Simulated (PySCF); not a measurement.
Gas-phase reaction: 3 vinylsilane + 2 C6H6 → 3 SiH2 + 6 C3H4 (allene)

Computed with PySCF (xtb for GFN2) and rigid-rotor harmonic-oscillator thermochemistry at 1 bar. † marks an energy on the PBE0/def2-TZVP geometry and frequencies; other levels use their own. MP2 freezes the core. 6-31G* has spherical d functions here. All species are closed-shell singlets. MP2 isn't extrapolated to the basis-set limit; its ΔH°(298 K) is 1638.1 kJ in def2-SVP and 1632.3 kJ in def2-TZVPP. The harmonic model lacks anharmonicity and excited electronic states, which grow with temperature; levels with a mode under 35 cm⁻¹ are left out. Internal rotation in vinylsilane is treated as a harmonic vibration of one conformer, which makes the entropy rough.

```
level               ΔE electronic, kJ  ΔH°(298 K), kJ  ΔS°(298 K), J/K  ΔG°(2000 K), kJ
------------------  -----------------  --------------  ---------------  ---------------
GFN2-xTB                         1473            1418              668              116
HF/6-31G*                        1516            1451              685               92
HF/def2-TZVP†                    1479            1416              681               72
MP2/def2-TZVPP†                  1695            1632              681              288
PBE/def2-TZVP†                   1495            1432              681               88
PBE0/def2-TZVP                   1586            1523              681              179
r2SCAN/def2-TZVP†                1598            1535              681              191
LDA/def2-TZVP†                   1699            1636              681              292
ωB97M-V/def2-TZVP†               1533            1470              681              126
```
ΔH° is lowest at HF/def2-TZVP† and highest at LDA/def2-TZVP†. No reference value is set beside these.
